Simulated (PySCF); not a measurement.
Gas-phase reaction: 2 SnHF3 → SnF2 + 2 F2 + SnH2

Energies from PySCF, thermal terms from the rigid-rotor harmonic-oscillator model, ideal gas at 1 bar. † marks an energy on the PBE0/def2-TZVP geometry and frequencies. CCSD(T) freezes the core. All species are closed-shell singlets. B3LYP is the form with VWN-RPA correlation. Sn: scalar-relativistic def2 core potential, no spin-orbit coupling. SnHF3, SnH2: computed as isolated molecules; such fragments, hydroxides, amides, oligomers or adducts are transient or little studied in the gas. CCSD(T) isn't extrapolated to the basis-set limit; its ΔH°(298 K) is 1230.8 kJ in def2-SVP and 1281.0 kJ in def2-TZVPP. The harmonic model lacks anharmonicity and excited electronic states, which grow with temperature; levels with a mode under 35 cm⁻¹ are left out.

| level | ΔE electronic, kJ | ΔH°(298 K), kJ | ΔS°(298 K), J/K | ΔG°(2000 K), kJ |
|---|---|---|---|---|
| B3LYP/def2-TZVP† | 1238 | 1224 | 291 | 684 |
| BLYP/def2-TZVP† | 1173 | 1159 | 291 | 619 |
| CCSD(T)/def2-TZVPP† | 1295 | 1281 | 291 | 741 |
| M06-2X/def2-TZVP† | 1382 | 1369 | 291 | 829 |
| PBE0/def2-QZVP† | 1296 | 1282 | 291 | 742 |
| PBE0/def2-SVP† | 1208 | 1194 | 291 | 654 |
| r2SCAN/def2-TZVP† | 1305 | 1291 | 291 | 751 |
| LDA/def2-TZVP† | 1291 | 1278 | 291 | 738 |
ΔH° is lowest at BLYP/def2-TZVP† and highest at M06-2X/def2-TZVP†. No reference value is set beside these.
